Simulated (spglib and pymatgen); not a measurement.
Space group P6₃/mmc (No. 194); a = 5.101 Å, b = 5.101 Å, c = 8.630 Å, α = 90.00°, β = 90.00°, γ = 120.00°

```tsv
atom	site	symmetry	x	y	z
Sc	4f	3m.	0.3333	0.6667	0.0679
Ru	6h	mm2	0.3440	0.1720	0.2500
Ru	2a	-3m.	0.0000	0.0000	0.0000
```

**Question.** Which lines does a powder of this crystal give with Cu Kα radiation (λ = 1.54184 Å)?

**Answer.** Simulated powder pattern, Cu Kα, λ = 1.54184 Å (kinematic, ideal powder, no thermal factors, no anomalous dispersion; the 30 strongest lines at most, above 1 %, up to 2θ = 90°):

```csv
2θ (°),d (Å),I/Imax (%),hkl
20.10,4.417,38,(1 0 -1 0)
20.58,4.315,27,(0002)
22.61,3.932,24,(1 0 -1 1)
28.93,3.087,3.7,(1 0 -1 2)
35.19,2.550,7.7,(1 1 -2 0)
37.30,2.411,47,(1 0 -1 3)
40.86,2.209,5.6,(2 0 -2 0)
41.11,2.196,84,(1 1 -2 2)
41.87,2.158,31,(0004)
42.24,2.140,100,(2 0 -2 1)
46.17,1.966,45,(2 0 -2 2)
46.86,1.939,18,(1 0 -1 4)
52.21,1.752,22,(2 0 -2 3)
55.00,1.670,9.1,(2 1 -3 0)
56.11,1.639,1.9,(2 1 -3 1)
64.53,1.444,13,(2 1 -3 3)
64.82,1.438,3.8,(0006)
67.17,1.394,18,(3 0 -3 2)
68.62,1.368,2.4,(1 0 -1 6)
69.06,1.360,26,(2 0 -2 5)
71.44,1.320,15,(2 1 -3 4)
74.39,1.275,24,(2 2 -4 0)
75.95,1.253,3.5,(1 1 -2 6)
77.99,1.225,1.8,(3 1 -4 0)
78.16,1.223,3.8,(2 2 -4 2)
79.52,1.205,14,(2 0 -2 6)
80.96,1.188,1.8,(1 0 -1 7)
86.30,1.127,7.0,(3 1 -4 3)
89.21,1.098,21,(2 2 -4 4)
89.46,1.095,11,(4 0 -4 1)
```

The structure is the DFT-relaxed one (GGA, GGA+U or r2SCAN) of Materials Project entry mp-567750. Analysis: spglib and pymatgen, 0.01 Å.
